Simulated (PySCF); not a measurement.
Gas-phase reaction: GeF4 + 3 O + 2 ClF = GeCl2 + 3 F2O

Energies from PySCF, thermal terms from the rigid-rotor harmonic-oscillator model, ideal gas at 1 bar. † marks an energy on the PBE0/def2-TZVP geometry and frequencies. CCSD(T) freezes the core. Open shells (unrestricted): O (multiplicity 3); the rest are closed-shell singlets. Spin-orbit splitting is ignored; it lowers the true energy and changes the entropy of O. Ge: all electrons, no relativistic terms. CCSD(T) isn't extrapolated to the basis-set limit.

PBE0/def2-QZVP† gives ΔH°(298 K) = 439 kJ.

What do ωB97X-V/def2-TZVP†, CCSD(T)/def2-TZVPP†, ωB97M-V/def2-TZVP† give?

ωB97X-V/def2-TZVP†: 434 kJ; CCSD(T)/def2-TZVPP†: 543 kJ; ωB97M-V/def2-TZVP†: 431 kJ. For scale, ΔH°(298 K) is 439 kJ at this level, 431 kJ at ωB97M-V/def2-TZVP†, and runs from -953 to 1323 kJ over the 20 levels computed.
